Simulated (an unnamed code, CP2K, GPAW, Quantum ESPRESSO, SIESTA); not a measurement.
## One structure in several programs: NbP₂ (P1, 6 atoms in the cell)

Self-consistent single point.

```
CELL_PARAMETERS angstrom
      4.44400    -1.65186     0.00000
      4.44400     1.65186     0.00000
     -3.68225     0.00000     6.62290
ATOMIC_POSITIONS crystal
  Nb 0.84296 0.83170 0.79699
  Nb 0.16677 0.15932 0.19706
  P  0.60276 0.59334 0.90228
  P  0.40382 0.40593 0.10188
  P  0.12277 0.14174 0.52829
  P  0.86092 0.86797 0.47349
```

Shared settings, as the unnamed code writes them: kpoints.mp_grid.grid = 6 6 3; scf.occupations.method = fermi_dirac; scf.occupations.width = 0.0073 Ry. Potentials and cutoffs stand in the table.

```csv
code,model,pressure (GPa),largest force (eV/Å),cutoff
SIESTA,"GGA PBEsol, numerical atomic orbitals DZP, PseudoDojo PBEsol standard norm-conserving potentials (rewritten from UPF to PSML)",-5.33,1.029,grid 400 Ry
GPAW,"PBEsol, GPAW PAW datasets PBEsol (made by gpaw-setup)",-5.61,1.006,600 eV
Quantum ESPRESSO,"PBEsol, SSSP 1.1.2 precision (PBE) pseudopotentials",-4.86,1.010,60 Ry
CP2K,"PBEsol, GPW, DZVP-MOLOPT-SR-GTH basis, GTH-PBE potentials (GTH_POTENTIALS)",-3.98,1.033,grid 500 Ry
unnamed code,"PBEsol, PAW files made with PBE",-5.46,1.006,default
```

Size of the force on each atom (eV/Å): Sizes of forces hide their directions.

```tsv
code	Nb1	Nb2	P3	P4	P5	P6
SIESTA	0.554	1.029	0.424	0.322	0.542	0.214
GPAW	0.661	1.006	0.285	0.447	0.546	0.167
Quantum ESPRESSO	0.653	1.010	0.302	0.422	0.554	0.171
CP2K	0.651	1.033	0.328	0.421	0.556	0.174
unnamed code	0.648	1.006	0.284	0.444	0.528	0.144
```

On the unnamed code's run: spin polarisation is off.

The spread over the programs that give each value: pressure within 1.63 GPa; largest force within 0.027 eV/Å.

SIESTA and CP2K use small atom-centred bases, whose incompleteness enters pressures, forces and empty levels differently from a plane-wave cutoff. The unnamed code's pressure is given at a fixed set of plane waves, as the other plane-wave codes print theirs. In the pressure, CP2K (by 1.47) lies more than 1 GPa from the median of the plane-wave programs. In the force vectors, SIESTA (by 0.168) lies more than 0.08 eV/Å from the median of the plane-wave programs.

The starting cell comes from a database of computed structures (which also holds hypothetical and non-ambient phases and stackings), without a prior relaxation at this level. Its atoms were displaced at random from the sites of space group no. 12.

Keys are those of the unnamed code.
